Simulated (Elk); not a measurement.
# Optical response of KScS2

Aim: the dielectric function of KScS2, and the optical constants that follow from it.

Main program and level: Elk 11.2.3 (patched build); DFT, PBE, all-electron APW+lo, Dirac cores, scalar-relativistic bands, independent-particle optical response without local fields.

### 1. The starting structure

The structure is trigonal, space group R-3m (No. 166). Conventional cell: a = 3.811 Å, b = 3.811 Å, c = 21.719 Å, α = 90.00°, β = 90.00°, γ = 120.00°. Sc has 6 S at 2.61 Å nearest. Nearest to K lie 6 S at 3.13 Å. Nearest to S lie 3 Sc at 2.61 Å and 3 K at 3.13 Å. Farther neighbours and most contacts between anions are not listed.

### 2. Ground state

First the ground state: is it a metal or has it a gap?

This step: DFT, PBE, all-electron APW+lo, Dirac cores, scalar-relativistic bands, ground state (Elk 11.2.3 (patched build)).

Contents of elk.in:

```
tasks
  0
  120

xctype
  20

nempty
  14

lorbcnd
  .true.

rgkmax
  7.0

swidth
  0.0018375

maxscl
  100

epsengy
  1e-05

sppath
  './'

avec
  3.600495185271 2.078746864432 13.680987233645
  -3.600495185271 2.078746864432 13.680987233645
  0.000000000000 -4.157493728864 13.680987233645

atoms
  3
  'Sc.in'
  1
  0.500000000000 0.500000000000 0.500000000000   0.000 0.000 0.000
  'K.in'
  1
  0.000000000000 0.000000000000 0.000000000000   0.000 0.000 0.000
  'S.in'
  2
  0.768870000000 0.768870000000 0.768870000000   0.000 0.000 0.000
  0.231130000000 0.231130000000 0.231130000000   0.000 0.000 0.000

ngridk
  6 6 6

vkloff
  0.5000 0.5000 0.5000
```

Run with:

```console
$ OMP_NUM_THREADS=2 elk
```

Numbers of over 12 decimals in the logs are rounded to 6 here.

Output:

```text
┌─────────────────────────┐
│ Elk code version 11.2.3 │
└─────────────────────────┘

All units are atomic (Hartree, Bohr, etc.)

┌─────────────────────────────────────────────────┐
│ Ground-state run starting from atomic densities │
└─────────────────────────────────────────────────┘

Lattice vectors :
   3.600495185       2.078746864       13.68098723
  -3.600495185       2.078746864       13.68098723
   0.000000000      -4.157493729       13.68098723

Reciprocal lattice vectors :
  0.8725446062      0.5037638633      0.1530880094
 -0.8725446062      0.5037638633      0.1530880094
  0.1491690040E-16  -1.007527727      0.1530880094

Unit cell volume      :    614.3735776
Brillouin zone volume :   0.4037449241

Muffin-tin inner radius fraction :   0.1000000000E-01

Nuclei treated as point charges

Species : 1 (Sc)
 parameters loaded from : Sc.in
 name : scandium
 nuclear charge    :   -21.00000000
 electronic charge :    21.00000000
 atomic mass :    81949.61073
 muffin-tin radius :    2.400000000
 number of radial points in muffin-tin :    993
 inner part over the whole radius :   0.9898716403E-02
 number on inner part of muffin-tin    :    698
 approximate nuclear radius :   0.6711386133E-04
 number of mesh points to nuclear radius :    323
 atomic positions (lattice), magnetic fields (Cartesian) :
  1 :   0.00000000  0.00000000  0.00000000    0.00000000  0.00000000  0.00000000

Species : 2 (K)
 parameters loaded from : K.in
 name : potassium
 nuclear charge    :   -19.00000000
 electronic charge :    19.00000000
 atomic mass :    71271.84090
 muffin-tin radius :    2.400000000
 number of radial points in muffin-tin :    993
 inner part over the whole radius :   0.9891652203E-02
 number on inner part of muffin-tin    :    697
 approximate nuclear radius :   0.6514746337E-04
 number of mesh points to nuclear radius :    319
 atomic positions (lattice), magnetic fields (Cartesian) :
  1 :   0.50000000  0.50000000  0.50000000    0.00000000  0.00000000  0.00000000

Species : 3 (S)
 parameters loaded from : S.in
 name : sulphur
 nuclear charge    :   -16.00000000
 electronic charge :    16.00000000
 atomic mass :    58450.91931
 muffin-tin radius :    2.200000000
 number of radial points in muffin-tin :    793
 inner part over the whole radius :   0.9890556315E-02
 number on inner part of muffin-tin    :    554
 approximate nuclear radius :   0.6195814986E-04
 number of mesh points to nuclear radius :    251
 atomic positions (lattice), magnetic fields (Cartesian) :
  1 :   0.26887000  0.26887000  0.26887000    0.00000000  0.00000000  0.00000000
  2 :  -0.26887000 -0.26887000 -0.26887000    0.00000000  0.00000000  0.00000000

Total number of atoms per unit cell :    4
Total muffin-tin volume :    205.0161478
 ratio of muffin-tin to unit cell volume :   0.3336994872

Spin treatment :
 spin-unpolarised

Number of Bravais lattice symmetries :   12
Number of crystal symmetries         :   12
Crystal has inversion symmetry
Real symmetric eigensolver will be used

k-point grid :      6     6     6
k-point offset :   0.5000000000      0.5000000000      0.5000000000
k-point set is reduced with full crystal symmetry group
Total number of k-points :       28

Muffin-tin radius times maximum |G+k| :    7.000000000
 using average radius
Maximum |G+k| for APW functions       :    3.043478261
Maximum (1/2)|G+k|²                   :    4.631379962
Maximum |G| for potential and density :    12.00000000
Constant for pseudocharge density :    7
 order of it for each species :   14  14  14
 order of it for pair densities of each species (exact exchange by exxq0 0: 14) :   11  11   8
Radial integration step length :    1

G-vector grid sizes :     56    56    56
Number of G-vectors :    17963

Maximum angular momentum used for
 APW functions            :    8
 outer part of muffin-tin :    6
 inner part of muffin-tin :    2

Total nuclear charge    :   -72.00000000
Total core charge       :    40.00000000
Total valence charge    :    32.00000000
Total excess charge     :    0.000000000
Total electronic charge :    72.00000000

Effective Wigner radius, rₛ :    1.267662981

Number of empty states         :     56
Total number of valence states :     73
Total number of core states    :     40

Conduction state local-orbitals added automatically
Third-order local-orbitals added for an l without core states : F
Total number of local-orbitals :    227

Exchange-correlation functional :     20     0     0
 Perdew-Burke-Ernzerhof, Phys. Rev. Lett. 77, 3865 (1996)
 gradient requirement :    1
 generalised gradient approximation (GGA)

Smearing type :    3
 Fermi-Dirac
Smearing width :   0.1837500000E-02
Effective electronic temperature (K) :    580.2366081

Mixing type :    3
 Broyden mixing, J. Phys. A: Math. Gen. 17, L317 (1984)

Kohn-Sham potential initialised from atomic data

┌──────────────────────────────┐
│ Self-consistent loop started │
└──────────────────────────────┘

┌─────────────────┐
│ Loop number : 1 │
└─────────────────┘

Energies :
 Fermi                       :     0.39145045543329E-01
 sum of occupied eigenvalues :     -1248.3367034861
 electron kinetic            :      2179.1222964149
 core electron kinetic       :      2062.1433457859
 Coulomb                     :     -4220.9111243680
 Coulomb potential           :     -3260.7102335713
 nuclear-nuclear             :     -334.17148699754
 electron-nuclear            :     -4520.7734994302
 Hartree                     :      634.03386205977
 Madelung                    :     -2590.5560075823
 xc potential                :     -166.74876632970
 exchange                    :     -121.07968858191
 correlation                 :     -2.903191
 electron entropic           :    -0.40112683593437E-11
 total energy                :     -2165.7717070802

Density of states at Fermi energy :   0.5449248931E-07
 (states/Hartree/unit cell)

Estimated indirect band gap :   0.1084087809
 from k-point 1 to k-point 16
Estimated direct band gap   :   0.1374041660
 at k-point 26

Charges :
 core                        :    40.00000000
 valence                     :    32.00000000
 interstitial                :    5.999464938
 muffin-tins (core leakage)
  species : 1 (Sc)
   atom 1                    :    18.76256254     ( -0.2162823947E-06)
  species : 2 (K)
   atom 1                    :    17.55906199     ( -0.1020051865E-06)
  species : 3 (S)
   atom 1                    :    14.83945527     (  0.6943813637E-04)
   atom 2                    :    14.83945527     (  0.6943813637E-04)
 total in muffin-tins        :    66.00053506
 total calculated charge     :    71.99882112
 total charge                :    72.00000000
 error                       :   0.1178876202E-02

┌─────────────────┐
│ Loop number : 2 │
└─────────────────┘

Energies :
 Fermi                       :     0.40729599960451E-01
 sum of occupied eigenvalues :     -1248.2737126602
 electron kinetic            :      2178.7094648849
 core electron kinetic       :      2061.8617583064
 Coulomb                     :     -4220.9029649690
 Coulomb potential           :     -3260.6980851609
 nuclear-nuclear             :     -334.17148699754
 electron-nuclear            :     -4520.7689299966
 Hartree                     :      634.03745202514
 Madelung                    :     -2590.5539223885
 xc potential                :     -166.28509238411
 exchange                    :     -121.07828213303
 correlation                 :     -2.903308
 electron entropic           :    -0.40105164846770E-11
 total energy                :     -2166.1750900803

Density of states at Fermi energy :   0.5449186838E-07
 (states/Hartree/unit cell)

Estimated indirect band gap :   0.1074177202
 from k-point 1 to k-point 16
Estimated direct band gap   :   0.1364967032
 at k-point 26

Charges :
 core                        :    40.00000000
 valence                     :    32.00000000
 interstitial                :    6.003713678
 muffin-tins (core leakage)
  species : 1 (Sc)
   atom 1                    :    18.76856233     ( -0.2162865815E-06)
  species : 2 (K)
   atom 1                    :    17.56010597     ( -0.1020230815E-06)
  species : 3 (S)
   atom 1                    :    14.83380901     (  0.6949928875E-04)
   atom 2                    :    14.83380901     (  0.6949928875E-04)
 total in muffin-tins        :    65.99628632
 total calculated charge     :    71.99882112
 total charge                :    72.00000000
 error                       :   0.1178880608E-02

RMS change in Kohn-Sham potential (target) :   0.4224020640     (  0.1000000000E-05)
Absolute change in total energy (target)   :   0.4033830000     (  0.1000000000E-04)

[... 13 loops left out ...]

┌──────────────────┐
│ Loop number : 16 │
└──────────────────┘

Energies :
 Fermi                       :     0.169385
 sum of occupied eigenvalues :     -1240.9695544294
 electron kinetic            :      2179.1752887419
 core electron kinetic       :      2061.3632976481
 Coulomb                     :     -4220.2433822825
 Coulomb potential           :     -3259.7948077165
 nuclear-nuclear             :     -334.17148699754
 electron-nuclear            :     -4520.3193986040
 Hartree                     :      634.24750331904
 Madelung                    :     -2590.3459784242
 xc potential                :     -160.35003545483
 exchange                    :     -121.02987458776
 correlation                 :     -2.907954
 electron entropic           :    -0.84359719503647E-10
 total energy                :     -2165.0059221694

Density of states at Fermi energy :   0.1302066928E-05
 (states/Hartree/unit cell)

Estimated indirect band gap :   0.6525774705E-01
 from k-point 1 to k-point 16
Estimated direct band gap   :   0.9144665735E-01
 at k-point 1

Charges :
 core                        :    40.00000000
 valence                     :    32.00000000
 interstitial                :    6.140772356
 muffin-tins (core leakage)
  species : 1 (Sc)
   atom 1                    :    19.04773382     ( -0.2163677912E-06)
  species : 2 (K)
   atom 1                    :    17.62361529     ( -0.1014899329E-06)
  species : 3 (S)
   atom 1                    :    14.59393927     (  0.7079693416E-04)
   atom 2                    :    14.59393927     (  0.7079693416E-04)
 total in muffin-tins        :    65.85922764
 total calculated charge     :    71.99885574
 total charge                :    72.00000000
 error                       :   0.1144264808E-02

RMS change in Kohn-Sham potential (target) :   0.8893470033E-07 (  0.1000000000E-05)
Absolute change in total energy (target)   :   0.7746657047E-05 (  0.1000000000E-04)

Convergence targets achieved

┌──────────────────┐
│ Loop number : 17 │
└──────────────────┘

Energies :
 Fermi                       :     0.169385
 sum of occupied eigenvalues :     -1240.9695537440
 electron kinetic            :      2179.1752892327
 core electron kinetic       :      2061.3632973590
 Coulomb                     :     -4220.2433824983
 Coulomb potential           :     -3259.7948066724
 nuclear-nuclear             :     -334.17148699754
 electron-nuclear            :     -4520.3193999685
 Hartree                     :      634.24750446770
 Madelung                    :     -2590.3459791621
 xc potential                :     -160.35003630430
 exchange                    :     -121.02987464246
 correlation                 :     -2.907954
 electron entropic           :    -0.84360129060231E-10
 total energy                :     -2165.0059219483

Density of states at Fermi energy :   0.1302073577E-05
 (states/Hartree/unit cell)

Estimated indirect band gap :   0.6525772787E-01
 from k-point 1 to k-point 16
Estimated direct band gap   :   0.9144662841E-01
 at k-point 1

Charges :
 core                        :    40.00000000
 valence                     :    32.00000000
 interstitial                :    6.140772156
 muffin-tins (core leakage)
  species : 1 (Sc)
   atom 1                    :    19.04773398     ( -0.2163677113E-06)
  species : 2 (K)
   atom 1                    :    17.62361528     ( -0.1014905973E-06)
  species : 3 (S)
   atom 1                    :    14.59393929     (  0.7079693312E-04)
   atom 2                    :    14.59393929     (  0.7079693312E-04)
 total in muffin-tins        :    65.85922784
 total calculated charge     :    71.99885573
 total charge                :    72.00000000
 error                       :   0.1144265013E-02

┌──────────────────────────────┐
│ Self-consistent loop stopped │
└──────────────────────────────┘

Wrote STATE.OUT
```

It took 47 s on 2 threads of Intel Xeon Platinum 8259CL at 2.50GHz (Skylake/Cascade Lake), shared host; peak memory 0.15 GiB.

Numbers from this step:

```
total energy           : -2165 Ha
Fermi energy           : 4.609 eV
DOS at the Fermi level : 4.79e-8 states/eV/cell
gap on the k-mesh      : 1.776 eV
direct gap on the mesh : 2.488 eV
```

There is a gap, 1.78 eV on this mesh (points off the mesh can give less), so no carriers' term is needed.

### 3. Independent particles

With the density converged, the vertical transitions are summed over the zone.

This step: DFT, PBE, all-electron APW+lo, Dirac cores, scalar-relativistic bands, independent-particle optical response without local fields (Elk 11.2.3 (patched build)).

Changes to elk.in since step 2:

```diff
@@ -1,4 +1,7 @@
 tasks
-  0
-  120
+  121
+
+optcomp
+  1 1
+  3 3
 
@@ -17,9 +20,7 @@
 swidth
-  0.0018375
+  0.0036749
 
-maxscl
-  100
-
-epsengy
-  1e-05
+wplot
+  400 100 0
+  0.0 1.10248
```

Run with:

```console
$ OMP_NUM_THREADS=2 elk
```

Output:

```text
┌─────────────────────────────────┐
│ Elk code version 11.2.3 started │
└─────────────────────────────────┘

Info(readinput): the functional depends on the density's gradient
 muffin-tin radial points multiplied by    2.00000
 (not where nrmtscf is given)

┌────────────────────┐
│ Current task : 121 │
└────────────────────┘

Info(findsymcrys): atomic basis shift (lattice) :
  0.5000000000      0.5000000000      0.5000000000
See GEOMETRY.OUT for new atomic positions

Info(dielectric):
 dielectric tensor written to EPSILON_ij.OUT
 optical conductivity written to SIGMA_ij.OUT
 for components
  i = 1, j = 1
  i = 3, j = 3

┌──────────────────┐
│ Elk code stopped │
└──────────────────┘
```

Wall time 4.7 s (2 threads); peak memory 0.06 GiB; 9.5 s of CPU time.

Numbers from this step:

* electronic dielectric constant ε∞, mean over x, y and z (by symmetry where fewer were run): 6.355
* centre of weight of the strongest loss peak in the window: 15.46 eV

The Im ε has structure finer than the step of the table below, so its rows give means over 1 eV, whole bins alone (the curve runs from 0 to 29.9 eV). Peaks (eV: height): E ∥ x 2.9: 14.0, 4.7: 8.72, 5.5: 8.19, 7.5: 4.44; E ∥ z 3.5: 5.50, 4.9: 8.49, 7.5: 5.69, 8.5: 5.94, 9.2: 3.37.

Sum at mesh points, not converged in k; values under the direct gap are tails of Lorentzian lines. Im ε against photon energy; means over each step:

| photon energy (eV) | E ∥ x | E ∥ z |
| --- | --- | --- |
| 1 | 0.0955 | 0.0427 |
| 2 | 0.934 | 0.205 |
| 3 | 7.61 | 2.88 |
| 4 | 4.72 | 3.47 |
| 5 | 7.19 | 6.88 |
| 6 | 5.20 | 4.65 |
| 7 | 3.32 | 4.90 |
| 8 | 3.41 | 4.94 |
| 9 | 2.86 | 3.07 |
| 10 | 2.83 | 2.86 |
| 11 | 2.14 | 2.24 |
| 12 | 1.55 | 1.81 |
| 13 | 1.38 | 1.28 |
| 14 | 1.07 | 0.987 |
| 15 | 0.671 | 0.545 |
| 16 | 0.468 | 0.507 |
| 17 | 0.550 | 0.471 |
| 18 | 0.770 | 0.386 |
| 19 | 0.782 | 0.390 |
| 20 | 0.549 | 0.687 |
| 21 | 0.654 | 0.870 |
| 22 | 0.614 | 0.879 |
| 23 | 0.404 | 0.447 |
| 24 | 0.496 | 0.437 |
| 25 | 0.426 | 0.293 |
| 26 | 0.266 | 0.238 |
| 27 | 0.162 | 0.144 |
| 28 | 0.0978 | 0.123 |
| 29 | 0.131 | 0.195 |

The reflectivity at normal incidence has structure finer than the step of the table below, so its rows give means over 0.5 eV, whole bins alone (the curve runs from 0 to 29.9 eV). Peaks (eV: height): E ∥ x 2.85: 42.3, 4.65: 33.9, 5.55: 37.6, 6.38: 34.5, 7.88: 27.2, 10.72: 28.7, 14.78: 28.2; E ∥ z 4.95: 33.5, 8.62: 42.6, 10.72: 29.6, 12.15: 32.7, 12.97: 31.8, 14.03: 32.5, 14.55: 31.8.

Sum at mesh points, not converged in k. The reflectivity at normal incidence by photon energy; means over each step:

| photon energy (eV) | E ∥ x (%) | E ∥ z (%) |
| --- | --- | --- |
| 0.5 | 20.1 | 16.2 |
| 1.0 | 20.9 | 16.7 |
| 1.5 | 22.5 | 17.5 |
| 2.0 | 25.8 | 19.1 |
| 2.5 | 33.7 | 22.5 |
| 3.0 | 36.5 | 23.8 |
| 3.5 | 19.7 | 23.5 |
| 4.0 | 24.1 | 21.3 |
| 4.5 | 30.9 | 28.1 |
| 5.0 | 30.7 | 31.4 |
| 5.5 | 32.2 | 25.9 |
| 6.0 | 30.8 | 24.5 |
| 6.5 | 27.4 | 21.5 |
| 7.0 | 18.7 | 25.1 |
| 7.5 | 24.2 | 27.4 |
| 8.0 | 24.5 | 28.7 |
| 8.5 | 20.9 | 34.8 |
| 9.0 | 19.3 | 26.2 |
| 9.5 | 22.1 | 23.9 |
| 10.0 | 23.2 | 23.5 |
| 10.5 | 26.3 | 27.8 |
| 11.0 | 26.2 | 26.4 |
| 11.5 | 25.2 | 25.2 |
| 12.0 | 21.0 | 29.4 |
| 12.5 | 20.6 | 26.2 |
| 13.0 | 21.6 | 29.0 |
| 13.5 | 21.8 | 22.5 |
| 14.0 | 18.7 | 28.0 |
| 14.5 | 22.6 | 29.7 |
| 15.0 | 22.1 | 19.0 |
| 15.5 | 13.9 | 12.6 |
| 16.0 | 8.94 | 12.7 |
| 16.5 | 4.71 | 7.62 |
| 17.0 | 3.58 | 6.31 |
| 17.5 | 4.10 | 5.56 |
| 18.0 | 3.72 | 3.27 |
| 18.5 | 8.10 | 2.55 |
| 19.0 | 6.71 | 1.47 |
| 19.5 | 8.57 | 1.51 |
| 20.0 | 4.04 | 3.12 |
| 20.5 | 4.51 | 4.36 |
| 21.0 | 6.16 | 3.98 |
| 21.5 | 5.09 | 7.67 |
| 22.0 | 5.63 | 9.98 |
| 22.5 | 7.11 | 12.3 |
| 23.0 | 5.94 | 6.73 |
| 23.5 | 2.67 | 5.17 |
| 24.0 | 2.64 | 4.60 |
| 24.5 | 5.79 | 5.93 |
| 25.0 | 6.10 | 5.23 |
| 25.5 | 4.38 | 2.78 |
| 26.0 | 3.92 | 2.34 |
| 26.5 | 2.60 | 2.21 |
| 27.0 | 1.82 | 1.21 |
| 27.5 | 1.15 | 0.653 |
| 28.0 | 0.533 | 0.344 |
| 28.5 | 0.178 | 0.153 |
| 29.0 | 0.102 | 0.224 |
| 29.5 | 0.679 | 1.42 |

The loss function −Im 1/ε at q → 0 has structure finer than the step of the table below, so its rows give means over 1 eV, whole bins alone (the curve runs from 0 to 29.9 eV). Peaks (eV: height): E ∥ x 14.0: 1.10, 15.1: 1.84, 18.7: 1.13, 19.5: 1.52, 21.1: 1.22, 22.9: 1.42, 25.1: 1.40; E ∥ z 13.3: 1.00, 14.8: 1.97, 15.2: 2.04, 16.0: 1.90, 17.2: 1.37, 22.6: 1.89, 24.7: 1.46.

Sum at mesh points, not converged in k; values under the direct gap are tails of Lorentzian lines. Loss function −Im 1/ε at q → 0 against energy loss; means over each step:

| energy loss (eV) | E ∥ x | E ∥ z |
| --- | --- | --- |
| 1 | 0.00177 | 0.00130 |
| 2 | 0.00744 | 0.00433 |
| 3 | 0.0961 | 0.0417 |
| 4 | 0.0847 | 0.0667 |
| 5 | 0.121 | 0.109 |
| 6 | 0.196 | 0.176 |
| 7 | 0.280 | 0.170 |
| 8 | 0.296 | 0.202 |
| 9 | 0.341 | 0.322 |
| 10 | 0.352 | 0.348 |
| 11 | 0.454 | 0.436 |
| 12 | 0.632 | 0.512 |
| 13 | 0.715 | 0.727 |
| 14 | 0.925 | 0.910 |
| 15 | 1.48 | 1.73 |
| 16 | 1.49 | 1.66 |
| 17 | 0.820 | 1.24 |
| 18 | 0.710 | 0.888 |
| 19 | 1.02 | 0.535 |
| 20 | 0.943 | 0.509 |
| 21 | 0.945 | 0.654 |
| 22 | 1.00 | 1.02 |
| 23 | 1.13 | 1.39 |
| 24 | 0.721 | 1.06 |
| 25 | 1.16 | 1.04 |
| 26 | 0.856 | 0.616 |
| 27 | 0.421 | 0.336 |
| 28 | 0.169 | 0.173 |
| 29 | 0.116 | 0.145 |

At chosen wavelengths:

| wavelength (nm) | n x | k x | R (%) x | 1/α x | n z | k z | R (%) z | 1/α z |
| --- | --- | --- | --- | --- | --- | --- | --- | --- |
| 800 | 2.82 | 0.035 | 22.7 | 1.8 µm | 2.45 | 0.016 | 17.6 | 3.9 µm |
| 633 | 3.02 | 0.072 | 25.3 | 703 nm | 2.53 | 0.028 | 18.8 | 1.8 µm |
| 532 | 3.44 | 0.231 | 30.4 | 183 nm | 2.68 | 0.060 | 20.8 | 709 nm |
| 405 | 2.35 | 1.848 | 35.8 | 17 nm | 2.79 | 0.386 | 23.1 | 84 nm |
| 308 | 2.68 | 0.858 | 25.0 | 29 nm | 2.61 | 0.487 | 21.3 | 50 nm |
| 248 | 2.20 | 1.620 | 31.6 | 12 nm | 2.42 | 1.615 | 32.3 | 12 nm |
| 193 | 1.20 | 1.501 | 32.4 | 10 nm | 1.86 | 1.085 | 20.5 | 14 nm |

Below the direct gap, k and the depth come from the tails of the Lorentzian lines, not from transitions.

Rows near the edge hang on the gap, which this functional as a rule makes too small, and phonon-assisted absorption is left out.

### 4. Summary of results

- electronic dielectric constant ε∞, mean over x, y and z (by symmetry where fewer were run) (independent particles): 6.36
- centre of weight of the strongest loss peak in the window, first axis: 15.5 eV

**Reading.** At this level (PBE, independent particles) KScS2 has a mean ε∞ = 6.36 and n = 2.65 at 1550 nm (E ∥ x). On the mesh the gap is 1.78 eV and the least direct gap 2.49 eV, so on this mesh the band edges lie at different points. The static values by axis are 6.80 (x), 5.47 (z). Excitons and phonon-assisted transitions are missing, and so are local fields; PBE gaps are as a rule too small, which pulls the onset down and ε∞ up. The sum runs over mesh points 0.32 Å⁻¹ apart with no interpolation, so peaks are partly noise of the mesh, and static values can be far off. The mesh is shifted off Γ, so gaps read from it can miss the band edges. Besides steps told in other documents, this task had 4 steps that ran out of time; those not told in a step above aren't shown.

[Machine, clock and banner lines and Python warnings are left out of the logs.]

[Logs are printed without paths, hosts, clocks, repeated set-up lines and the standing remarks that a program may print on its own settings, such as how far it seeks lower states.]

[Hosts, paths, dates, database ids (printed as entryN), source tags and the programs' standing remarks are cut or masked in the printed files.]
